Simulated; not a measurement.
Y₂Si in P6₃/mmc

Space group P6₃/mmc (No. 194); a = b = 5.101 Å, c = 6.357 Å, α = β = 90.00°, γ = 120.00°

```csv
atom,site,symmetry,x,y,z
Si,2c,-6m2,0.3333,0.6667,0.2500
Y,2a,-3m.,0.0000,0.0000,0.0000
Y,2d,-6m2,0.6667,0.3333,0.2500
```

How many optical modes are there at Γ, of which symmetry, and which show in IR and Raman spectra?

Point group 6/mmm, 6 atoms in the primitive cell, 18 modes. Γ = 2B1g + 2E2g + 3A2u + B2u + 3E1u + E2u. Acoustic: A2u + E1u. IR active: 2A2u + 2E1u. Raman active: 2E2g. Silent: 2B1g + B2u + E2u. (Labels as in phonopy's character tables, standard setting.)

The structure was relaxed: PBE, not spin-polarised, no dispersion term. The cell is a decorated prototype, which may or may not be a known phase. (spglib and pymatgen; tolerance 0.01 Å.)
